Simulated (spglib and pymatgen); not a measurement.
This cell was written in a non-standard basis with a shifted origin.

```yaml
crystal:
  lattice:
    - [7.30577, 3.93696, 10.60876]
    - [3.64723, 0.00000, -10.60876]
    - [-3.64723, 3.93696, 10.60876]
  atoms:
    - { symbol: Nd, position: [0.18827, 0.67808, 0.84305] }
    - { symbol: Nd, position: [0.28807, 0.78668, 0.24325] }
    - { symbol: S, position: [0.15627, 0.38998, 0.37505] }
    - { symbol: S, position: [0.76017, 0.59428, 0.27115] }
    - { symbol: S, position: [0.43577, 0.73358, 0.59555] }
    - { symbol: S, position: [0.11887, 0.44608, 0.91245] }
    - { symbol: S, position: [0.04057, 0.73118, 0.49075] }
    - { symbol: S, position: [0.97077, 0.21108, 0.56055] }
    - { symbol: S, position: [0.50557, 0.25368, 0.52575] }
    - { symbol: S, position: [0.63157, 0.42498, 0.89975] }
    - { symbol: S, position: [0.35747, 0.01868, 0.17385] }
    - { symbol: S, position: [0.32007, 0.07478, 0.71125] }
    - { symbol: S, position: [0.71617, 0.87048, 0.81515] }
    - { symbol: S, position: [0.84477, 0.03978, 0.18655] }
    - { symbol: Tm, position: [0.68107, 0.64918, 0.85025] }
    - { symbol: Tm, position: [0.91787, 0.98098, 0.61345] }
    - { symbol: Tm, position: [0.07697, 0.06978, 0.95435] }
    - { symbol: Tm, position: [0.79527, 0.81558, 0.23605] }
    - { symbol: Tm, position: [0.39937, 0.39498, 0.13195] }
    - { symbol: Tm, position: [0.55847, 0.48378, 0.47285] }
```

Question: What is the symmetry of this crystal? Give space group, standard cell and sites.

Answer: Monoclinic, point group 2/m, Pearson symbol mP20; the primitive cell holds 20 atoms. Sites, in one of the equivalent choices of origin:

Space group P2₁/m (No. 11); a = 10.953 Å, b = 3.937 Å, c = 11.218 Å, α = γ = 90.00°, β = 108.97°

| atom | site | symmetry | x | y | z |
|---|---|---|---|---|---|
| Nd | 2e | m | 0.0499 | 0.7500 | 0.6957 |
| Tm | 2e | m | 0.5571 | 0.2500 | 0.1668 |
| Tm | 2e | m | 0.3203 | 0.2500 | 0.4986 |
| Tm | 2e | m | 0.1612 | 0.7500 | 0.0874 |
| S | 2e | m | 0.5220 | 0.2500 | 0.3881 |
| S | 2e | m | 0.0819 | 0.2500 | 0.9076 |
| S | 2e | m | 0.3934 | 0.7500 | 0.0574 |
| S | 2e | m | 0.2674 | 0.2500 | 0.7287 |
| S | 2e | m | 0.1193 | 0.7500 | 0.4637 |
| S | 2e | m | 0.1976 | 0.2500 | 0.2488 |

Coordinates from mp-1209868 of the Materials Project (computed, not measured). (spglib and pymatgen; tolerance 0.01 Å.)
